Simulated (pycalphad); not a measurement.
Source of the numbers: pycalphad with the COST 507 light-alloy database (1999); pressure 1 atm. These are 1990s assessments: newer ones move some temperatures and phases.

Molar enthalpy of Zn-90.19Sn (wt.%) in equilibrium (SER reference):

| T (°C) | H (kJ/mol) | phases |
|---|---|---|
| 627 | 25.48 | liquid |
| 577 | 24.10 | liquid |
| 527 | 22.71 | liquid |
| 477 | 21.32 | liquid |
| 427 | 19.94 | liquid |
| 377 | 18.55 | liquid |
| 327 | 17.17 | liquid |
| 277 | 15.78 | liquid |
| 252 | 15.09 | liquid |
| 227 | 14.39 | liquid |
| 177 | 4.29 | bct (Sn) + hcp (Zn) |
| 152 | 3.56 | bct (Sn) + hcp (Zn) |
| 127 | 2.83 | bct (Sn) + hcp (Zn) |
| 77 | 1.43 | bct (Sn) + hcp (Zn) |
| 27 | 0.06 | bct (Sn) + hcp (Zn) |

Cooling from 227 °C to 177 °C, across the freezing range, releases 10.1 kJ/mol, or 91.8 J/g. The slope is 28 J/(mol K) in the liquid and 29 J/(mol K) just below the solidus, where it includes any heat of precipitation. Liquidus 216 °C, solidus 199 °C. Changes were sought between steps of 25 K, so a narrower field can be missed.
